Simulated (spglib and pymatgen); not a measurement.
**DyPtF7: a form to analyse**

Space group P2₁/c (No. 14); a = 8.7690 Å, b = 5.4351 Å, c = 11.8509 Å, α = γ = 90.00°, β = 117.66°

| atom | site | symmetry | x | y | z |
|---|---|---|---|---|---|
| Dy | 4e | 1 | 0.1865 | 0.7388 | 0.2646 |
| Pt | 4e | 1 | 0.2717 | 0.2426 | 0.0428 |
| F | 4e | 1 | 0.2946 | 0.0643 | 0.4133 |
| F | 4e | 1 | 0.7233 | 0.0633 | 0.0414 |
| F | 4e | 1 | 0.5212 | 0.2273 | 0.1410 |
| F | 4e | 1 | 0.0220 | 0.2545 | 0.4492 |
| F | 4e | 1 | 0.2757 | 0.5411 | 0.1344 |
| F | 4e | 1 | 0.2549 | 0.0566 | 0.1768 |
| F | 4e | 1 | 0.0351 | 0.4040 | 0.2318 |

Question: Treat the ions as point charges Dy +3, Pt +4, F -1: what are the Madelung potentials and the lattice sum per formula unit?

Answer: Ewald energy -162.51 eV per DyPtF7 (-15680 kJ/mol). Potentials: Dy (4e) -28.43 V, Pt (4e) -37.71 V, F (4e at 0.295, 0.064, 0.413) 12.53 V, F (4e at 0.723, 0.063, 0.041) 13.31 V, F (4e at 0.521, 0.227, 0.141) 12.59 V, F (4e at 0.022, 0.254, 0.449) 13.16 V, F (4e at 0.276, 0.541, 0.134) 12.72 V, F (4e at 0.255, 0.057, 0.177) 12.96 V, F (4e at 0.035, 0.404, 0.232) 11.63 V (zero of potential: the cell average). This is the point-charge term alone, without repulsion, polarisation or covalency.

The structure is the DFT-relaxed one (GGA, GGA+U or r2SCAN) of Materials Project entry mp-17160. Analysis: spglib and pymatgen, 0.01 Å.
